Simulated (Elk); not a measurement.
## YMn2Sn2: which magnetic order is lowest

A self-consistent run ends on one state, which hangs on the start. Several orders of YMn2Sn2 are started in Elk and their energies compared.

Method: PBE; all-electron APW+lo, Dirac cores, scalar-relativistic bands, in Elk 11.2.3 (patched build).

## (1) The structure

It takes space group I4/mmm (No. 139, tetragonal). The conventional cell has a = 4.075 Å, b = 4.075 Å, c = 10.860 Å, α = 90.00°, β = 90.00°, γ = 90.00°. Nearest to Y lie 8 Sn at 3.19 Å and 8 Mn at 3.39 Å. Nearest to Mn lie 4 Sn at 2.45 Å and 4 Mn at 2.88 Å and 4 Y at 3.39 Å. Nearest to Sn lie 4 Mn at 2.45 Å and 1 Sn at 2.72 Å and 4 Y at 3.19 Å. invented: YMn2Si2 (I4/mmm) with Sn for Si. Farther neighbours are not listed.

The cell is a made-up one and need not be a known phase.

The settings of this session are not all sound (see the inputs), so it shows what such settings give, not the properties of the crystal.

## (2) Order 1, typed as ferro ++

The parallel start comes first: it fits the smallest cell, keeps the most symmetry and shows whether parallel moments form.

The last three numbers of an atom's line are a seed field in its sphere. It points against the wanted moment and shrinks by the factor reducebf each loop.

File elk.in:

```
tasks
  0
  33
  73

xctype
  20

rgkmax
  7.0

nempty
  3

swidth
  0.003

reducebf
  0.5

epsengy
  1e-05

maxscl
  100

lmaxi
  3

mixtype
  3

mixsdb
  3

spinpol
  .true.

sppath
  './'

avec
  -3.85068547552 3.85068547552 10.26162481701
  3.85068547552 -3.85068547552 10.26162481701
  3.85068547552 3.85068547552 -10.26162481701

atoms
  3
  'Y.in'
  1
  0.0000000000 0.0000000000 0.0000000000   0.000000 0.000000 0.000000
  'Mn.in'
  2
  0.7500000000 0.2500000000 0.5000000000   0.000000 0.000000 -0.175000
  0.2500000000 0.7500000000 0.5000000000   0.000000 0.000000 -0.175000
  'Sn.in'
  2
  0.3750000000 0.3750000000 0.0000000000   0.000000 0.000000 0.000000
  0.6250000000 0.6250000000 0.0000000000   0.000000 0.000000 0.000000

ngridk
  8 8 8

plot3d
  0 0 0
  1 0 0
  0 1 0
  0 0 1
  31 31 31
```

On the command line:

```console
OMP_NUM_THREADS=4 elk
```

Numbers of over 12 decimals in the logs are rounded to 6 here.

What it wrote:

```text
Warning(init1): few empty states an atom for a second variation :    3.000000000
 they are its basis, with spin, DFT+U, afieldc (12 by default), in Hartree-Fock and RDMFT; 30 and more for pressures
Warning(gndstate): core states of species 3 leak from the muffin-tin :   0.2531346070E-03

--- INFO.OUT ---
┌─────────────────────────┐
│ Elk code version 11.2.3 │
└─────────────────────────┘

All units are atomic (Hartree, Bohr, etc.)

┌─────────────────────────────────────────────────┐
│ Ground-state run starting from atomic densities │
└─────────────────────────────────────────────────┘

Lattice vectors :
  -3.850685476       3.850685476       10.26162482
   3.850685476      -3.850685476       10.26162482
   3.850685476       3.850685476      -10.26162482

Reciprocal lattice vectors :
 -0.6803373114E-18  0.8158528328      0.3061496312
  0.8158528328     -0.6803373114E-18  0.3061496312
  0.8158528328      0.8158528328     -0.4202737672E-17

Unit cell volume      :    608.6284047
Brillouin zone volume :   0.4075560909

Muffin-tin inner radius fraction :   0.1000000000E-01

Nuclei treated as point charges

Species : 1 (Y)
 parameters loaded from : Y.in
 name : yttrium
 nuclear charge    :   -39.00000000
 electronic charge :    39.00000000
 atomic mass :    162065.4503
 muffin-tin radius :    2.600000000
 number of radial points in muffin-tin :   1193
 inner part over the whole radius :   0.9871815862E-02
 number on inner part of muffin-tin    :    847
 approximate nuclear radius :   0.8135895711E-04
 number of mesh points to nuclear radius :    416
 atomic positions (lattice), magnetic fields (Cartesian) :
  1 :   0.00000000  0.00000000  0.00000000    0.00000000  0.00000000  0.00000000

Species : 2 (Mn)
 parameters loaded from : Mn.in
 name : manganese
 nuclear charge    :   -25.00000000
 electronic charge :    25.00000000
 atomic mass :    100145.9370
 muffin-tin radius :    2.196957854
 number of radial points in muffin-tin :    993
 inner part over the whole radius :   0.9902302240E-02
 number on inner part of muffin-tin    :    698
 approximate nuclear radius :   0.7074591925E-04
 number of mesh points to nuclear radius :    332
 atomic positions (lattice), magnetic fields (Cartesian) :
  1 :  -0.25000000  0.25000000  0.50000000    0.00000000  0.00000000 -0.17500000
  2 :   0.25000000 -0.25000000  0.50000000    0.00000000  0.00000000 -0.17500000

Species : 3 (Sn)
 parameters loaded from : Sn.in
 name : tin
 nuclear charge    :   -50.00000000
 electronic charge :    50.00000000
 atomic mass :    216395.0922
 muffin-tin radius :    2.380037675
 number of radial points in muffin-tin :   1193
 inner part over the whole radius :   0.9901235497E-02
 number on inner part of muffin-tin    :    848
 approximate nuclear radius :   0.8828114845E-04
 number of mesh points to nuclear radius :    430
 atomic positions (lattice), magnetic fields (Cartesian) :
  1 :   0.37500000  0.37500000  0.00000000    0.00000000  0.00000000  0.00000000
  2 :  -0.37500000 -0.37500000  0.00000000    0.00000000  0.00000000  0.00000000

Total number of atoms per unit cell :    5
Total muffin-tin volume :    275.4029139
 ratio of muffin-tin to unit cell volume :   0.4524976353

Spin treatment :
 spin-polarised
 global magnetic field (Cartesian) :    0.000000000       0.000000000       0.000000000
 collinear magnetisation in z-direction

Number of Bravais lattice symmetries :   16
Number of crystal symmetries         :   16
Crystal has inversion symmetry
Real symmetric eigensolver will be used

k-point grid :      8     8     8
k-point offset :    0.000000000       0.000000000       0.000000000
k-point set is reduced with full crystal symmetry group
Total number of k-points :       59

Muffin-tin radius times maximum |G+k| :    7.000000000
 using average radius
Maximum |G+k| for APW functions       :    2.977711981
Maximum (1/2)|G+k|²                   :    4.433384322
Maximum |G| for potential and density :    12.00000000
Constant for pseudocharge density :    8
 order of it for each species :   15  15  15
 order of it for pair densities of each species (exact exchange by exxq0 0: 15) :   12   8  10
Radial integration step length :    1

G-vector grid sizes :     45    45    45
Number of G-vectors :    17755

Maximum angular momentum used for
 APW functions            :    8
 outer part of muffin-tin :    6
 inner part of muffin-tin :    3

Total nuclear charge    :   -189.0000000
Total core charge       :    108.0000000
Total valence charge    :    81.00000000
Total excess charge     :    0.000000000
Total electronic charge :    189.0000000

Effective Wigner radius, rₛ :   0.9160811240

Number of empty states         :     15
Total number of valence states :    112
Total number of core states    :    108

Third-order local-orbitals added for an l without core states : T
Total number of local-orbitals :     93

Exchange-correlation functional :     20     0     0
 Perdew-Burke-Ernzerhof, Phys. Rev. Lett. 77, 3865 (1996)
 gradient requirement :    1
 generalised gradient approximation (GGA)

Smearing type :    3
 Fermi-Dirac
Smearing width :   0.3000000000E-02
Effective electronic temperature (K) :    947.3250744

Mixing type :    3
 Broyden mixing, J. Phys. A: Math. Gen. 17, L317 (1984)

Kohn-Sham potential initialised from atomic data

┌──────────────────────────────┐
│ Self-consistent loop started │
└──────────────────────────────┘

┌─────────────────┐
│ Loop number : 1 │
└─────────────────┘

Energies :
 Fermi                       :     0.214598
 sum of occupied eigenvalues :     -10806.074606705
 electron kinetic            :      18851.018280994
 core electron kinetic       :      18080.638204291
 Coulomb                     :     -36367.155570105
 Coulomb potential           :     -28924.757038112
 nuclear-nuclear             :     -2131.8029395456
 electron-nuclear            :     -39602.122881346
 Hartree                     :      5366.7702507875
 Madelung                    :     -21904.777051049
 xc potential                :     -732.14824184070
 xc effective B-field        :    -0.153485
 external B-field            :      0.000000
 exchange                    :     -536.25874790907
 correlation                 :     -9.719983
 electron entropic           :    -0.38265236085988E-02
 total energy                :     -18062.119846553
 (external B-field energy excluded from total)

Density of states at Fermi energy :    129.7339847
 (states/Hartree/unit cell)

Estimated indirect band gap :   0.1424976673E-03
 from k-point 30 to k-point 8
Estimated direct band gap   :   0.8798867767E-03
 at k-point 30

Charges :
 core                        :    108.0000000
 valence                     :    81.00000000
[...]
atom 2                    :    1.992311787
  species : 3 (Sn)
   atom 1                    :  -0.4645728414E-01
   atom 2                    :  -0.4645728414E-01
 total in muffin-tins        :    3.843753089
 total moment                :    3.889680716

┌─────────────────┐
│ Loop number : 2 │
└─────────────────┘

Energies :
 Fermi                       :     0.218285
 sum of occupied eigenvalues :     -10805.878538250
 electron kinetic            :      18852.758554530
 core electron kinetic       :      18081.280247905
 Coulomb                     :     -36366.686792346
 Coulomb potential           :     -28925.482549498
 nuclear-nuclear             :     -2131.8029395456
 electron-nuclear            :     -39600.421108924
 Hartree                     :      5365.5372561233
 Madelung                    :     -21903.945517598
 xc potential                :     -732.96667690159
 xc effective B-field        :    -0.156441
 external B-field            :      0.000000
 exchange                    :     -536.17265008954
 correlation                 :     -9.719955
 electron entropic           :    -0.37605513380979E-02
 total energy                :     -18059.824603546
 (external B-field energy excluded from total)

Density of states at Fermi energy :    127.7340622
 (states/Hartree/unit cell)

Estimated indirect band gap :   0.4533148424E-03
 from k-point 29 to k-point 8
Estimated direct band gap   :   0.2271293081E-02
 at k-point 4

Charges :
 core                        :    108.0000000
 valence                     :    81.00000000
 interstitial                :    8.707520543
 muffin-tins (core leakage)
  species : 1 (Y)
   atom 1                    :    36.36764379     (  0.8941729508E-05)
  species : 2 (Mn)
   atom 1                    :    24.16795901     ( -0.2195786575E-06)
   atom 2                    :    24.16795901     ( -0.2195786575E-06)
  species : 3 (Sn)
   atom 1                    :    47.79445883     (  0.2655492510E-03)
   atom 2                    :    47.79445883     (  0.2655492510E-03)
 total in muffin-tins        :    180.2924795
 total calculated charge     :    188.9987789
 total charge                :    189.0000000
 error                       :   0.1221100302E-02

Moments :
 interstitial                :   0.5739273026E-01
 muffin-tins
  species : 1 (Y)
   atom 1                    :  -0.4899412369E-01
  species : 2 (Mn)
   atom 1                    :    2.008414016
   atom 2                    :    2.008414016
  species : 3 (Sn)
   atom 1                    :  -0.4506789887E-01
   atom 2                    :  -0.4506789887E-01
 total in muffin-tins        :    3.877698111
 total moment                :    3.935090842

RMS change in Kohn-Sham potential (target) :    3.957103943     (  0.1000000000E-05)
Absolute change in total energy (target)   :    2.295243007     (  0.1000000000E-04)

[... loops 3 to 20 left out ...]

┌──────────────────┐
│ Loop number : 21 │
└──────────────────┘

Energies :
 Fermi                       :     0.347800
 sum of occupied eigenvalues :     -10789.781817209
 electron kinetic            :      18850.254355440
 core electron kinetic       :      18079.991296378
 Coulomb                     :     -36365.982843007
 Coulomb potential           :     -28929.276375673
 nuclear-nuclear             :     -2131.8029395456
 electron-nuclear            :     -39594.925180158
 Hartree                     :      5360.7452766961
 Madelung                    :     -21901.344655170
 xc potential                :     -710.60388976446
 xc effective B-field        :    -0.155908
 external B-field            :      0.000000
 exchange                    :     -535.68178426368
 correlation                 :     -9.723808
 electron entropic           :    -0.22999056791089E-02
 total energy                :     -18061.136380040
 (external B-field energy excluded from total)

Density of states at Fermi energy :    76.86227597
 (states/Hartree/unit cell)

Estimated indirect band gap :   0.1781478294E-03
 from k-point 41 to k-point 8
Estimated direct band gap   :   0.1430233139E-02
 at k-point 7

Charges :
 core                        :    108.0000000
 valence                     :    81.00000000
 interstitial                :    9.232971601
 muffin-tins (core leakage)
  species : 1 (Y)
   atom 1                    :    36.80753186     (  0.8619314752E-05)
  species : 2 (Mn)
   atom 1                    :    23.53501195     ( -0.2195791104E-06)
   atom 2                    :    23.53501195     ( -0.2195791104E-06)
  species : 3 (Sn)
   atom 1                    :    47.94473632     (  0.2531346043E-03)
   atom 2                    :    47.94473632     (  0.2531346043E-03)
 total in muffin-tins        :    179.7670284
 total calculated charge     :    188.9988706
 total charge                :    189.0000000
 error                       :   0.1129358309E-02

Moments :
 interstitial                :   0.1421335538
 muffin-tins
  species : 1 (Y)
   atom 1                    :  -0.8697299470E-01
  species : 2 (Mn)
   atom 1                    :    1.911096428
   atom 2                    :    1.911096428
  species : 3 (Sn)
   atom 1                    :  -0.2388332966E-01
   atom 2                    :  -0.2388332966E-01
 total in muffin-tins        :    3.687453201
 total moment                :    3.829586755

RMS change in Kohn-Sham potential (target) :   0.2296018423E-06 (  0.1000000000E-05)
Absolute change in total energy (target)   :   0.6626763934E-05 (  0.1000000000E-04)

Convergence targets achieved

┌──────────────────┐
│ Loop number : 22 │
└──────────────────┘

Energies :
 Fermi                       :     0.347800
 sum of occupied eigenvalues :     -10789.781821337
 electron kinetic            :      18850.254353015
 core electron kinetic       :      18079.991294156
 Coulomb                     :     -36365.982843090
 Coulomb potential           :     -28929.276377147
 nuclear-nuclear             :     -2131.8029395456
 electron-nuclear            :     -39594.925178940
 Hartree                     :      5360.7452753951
 Madelung                    :     -21901.344654517
 xc potential                :     -710.60388723650
 xc effective B-field        :    -0.155910
 external B-field            :      0.000000
 exchange                    :     -535.68178511143
 correlation                 :     -9.723808
 electron entropic           :    -0.22998993523135E-02
 total energy                :     -18061.136383296
 (external B-field energy excluded from total)

Density of states at Fermi energy :    76.86202664
 (states/Hartree/unit cell)

Estimated indirect band gap :   0.1782108676E-03
 from k-point 41 to k-point 8
Estimated direct band gap   :   0.1430187962E-02
 at k-point 7

Charges :
 core                        :    108.0000000
 valence                     :    81.00000000
 interstitial                :    9.232971840
 muffin-tins (core leakage)
  species : 1 (Y)
   atom 1                    :    36.80753209     (  0.8619312730E-05)
  species : 2 (Mn)
   atom 1                    :    23.53501167     ( -0.2195794675E-06)
   atom 2                    :    23.53501167     ( -0.2195794675E-06)
  species : 3 (Sn)
   atom 1                    :    47.94473636     (  0.2531346070E-03)
   atom 2                    :    47.94473636     (  0.2531346070E-03)
 total in muffin-tins        :    179.7670282
 total calculated charge     :    188.9988706
 total charge                :    189.0000000
 error                       :   0.1129358178E-02

Moments :
 interstitial                :   0.1421318655
 muffin-tins
  species : 1 (Y)
   atom 1                    :  -0.8697483420E-01
  species : 2 (Mn)
   atom 1                    :    1.911106792
   atom 2                    :    1.911106792
  species : 3 (Sn)
   atom 1                    :  -0.2388379256E-01
   atom 2                    :  -0.2388379256E-01
 total in muffin-tins        :    3.687471164
 total moment                :    3.829603030

┌──────────────────────────────┐
│ Self-consistent loop stopped │
└──────────────────────────────┘

Warning : core states of species 3 leak from the muffin-tin :   0.2531346070E-03

Wrote STATE.OUT
```

Wall time 6.3 min (4 threads of Arm Neoverse V1, shared host); peak memory 0.64 GiB; 25 min of CPU time.

Spin moment in the muffin-tin sphere by atom:

| atom | spin moment in the muffin-tin sphere (μB) |
| --- | --- |
| Y1 | -0.09 |
| Mn2 | 1.91 |
| Mn3 | 1.91 |
| Sn4 | -0.02 |
| Sn5 | -0.02 |

Numbers from this step:

- density of states at the Fermi level: 2.825 states/eV/cell
- moment between the spheres: 0.1421 μB
- magnetization: 3.830 μB
- final state: ferromagnetic

After 22 cycles the largest moment stands at 1.91 μB.

(Continued in part 2 of 3.)

[Logs and program files are shortened in this print: banners, set-up blocks, solver, clock and traceback lines can be left out without a mark of their own.]

[Logs are printed without paths, hosts, clocks, repeated set-up lines and the standing remarks that a program may print on its own settings, such as how far it seeks lower states.]

[Hosts, paths, dates, database ids (printed as entryN), source tags and the programs' standing remarks are cut or masked in the printed files.]

[Where a cell is said to come from a database of computed structures, the database is the Materials Project.]
